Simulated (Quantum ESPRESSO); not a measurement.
K$_{2}$RbAsF$_{6}$, space group Fm-3m (No. 225):

```yaml
crystal:
  lattice:
    - [0.00000, 4.70641, 4.70641]
    - [4.70641, 0.00000, 4.70641]
    - [4.70641, 4.70641, 0.00000]
  atoms:
    - { symbol: K, position: [0.75000, 0.75000, 0.75000] }
    - { symbol: K, position: [0.25000, 0.25000, 0.25000] }
    - { symbol: Rb, position: [0.50000, 0.50000, 0.50000] }
    - { symbol: As, position: [0.00000, 0.00000, 0.00000] }
    - { symbol: F, position: [0.78046, 0.21954, 0.21954] }
    - { symbol: F, position: [0.21954, 0.78046, 0.78046] }
    - { symbol: F, position: [0.21954, 0.78046, 0.21954] }
    - { symbol: F, position: [0.78046, 0.21954, 0.78046] }
    - { symbol: F, position: [0.21954, 0.21954, 0.78046] }
    - { symbol: F, position: [0.78046, 0.78046, 0.21954] }
```
Geometry: a computed entry of the Materials Project; it was not checked against measured cells. It is K2RbAsF6 in Fm-3m; whether this form has been observed was not checked. Stability against distortions was not tested.

```csv
site,Wyckoff letter,site symmetry
K,c,-43m
Rb,b,m-3m
As,a,m-3m
F,e,4mm
```

Cores are frozen. Against all-electron runs on small test molecules, this scheme's |Vzz| missed by −6 to +4 % (−29 % in KF) on F.

Task: Where does symmetry force the field gradient to vanish or to be axial, and what does PBE PAW (JTH datasets; density from pw.x of a modified build of Quantum ESPRESSO, gradients reconstructed from it by a script) give?

Result: 
| site | by symmetry | Vzz (a.u.) | η_Q |
|---|---|---|---|
| K | vanishes (cubic site) | 0 | – |
| Rb | vanishes (cubic site) | 0 | – |
| As | vanishes (cubic site) | 0 | – |
| F | axial, η = 0 (an axis of order 3 or more) | 0.654 | 0.00 |
